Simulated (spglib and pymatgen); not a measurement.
## La(NiSn)2: a form to analyse

```yaml
crystal:
  lattice:
    - [4.45346, 0.00000, 0.00000]
    - [0.00000, 4.45346, 0.00000]
    - [0.00000, 0.00000, 10.24632]
  atoms:
    - { symbol: La, position: [0.00000, 0.50000, 0.24088] }
    - { symbol: La, position: [0.50000, 0.00000, 0.75912] }
    - { symbol: Ni, position: [0.00000, 0.00000, 0.00000] }
    - { symbol: Ni, position: [0.50000, 0.50000, 0.00000] }
    - { symbol: Ni, position: [0.00000, 0.50000, 0.62828] }
    - { symbol: Ni, position: [0.50000, 0.00000, 0.37172] }
    - { symbol: Sn, position: [0.00000, 0.00000, 0.50000] }
    - { symbol: Sn, position: [0.50000, 0.50000, 0.50000] }
    - { symbol: Sn, position: [0.00000, 0.50000, 0.87654] }
    - { symbol: Sn, position: [0.50000, 0.00000, 0.12346] }
```

Problem. Write the same structure as an XYZ file.

Solution. 
```xyz
10
Lattice="4.4535 0.0000 0.0000 0.0000 4.4535 0.0000 0.0000 0.0000 10.2463" Properties=species:S:1:pos:R:3 pbc="T T T"
La     0.0000     2.2267     2.4681
La     2.2267     0.0000     7.7782
Ni     0.0000     0.0000     0.0000
Ni     2.2267     2.2267     0.0000
Ni     0.0000     2.2267     6.4376
Ni     2.2267     0.0000     3.8088
Sn     0.0000     0.0000     5.1232
Sn     2.2267     2.2267     5.1232
Sn     0.0000     2.2267     8.9813
Sn     2.2267     0.0000     1.2650
```

Structure: Materials Project mp-1078717, relaxed with DFT. By spglib and pymatgen, symprec 0.01 Å.
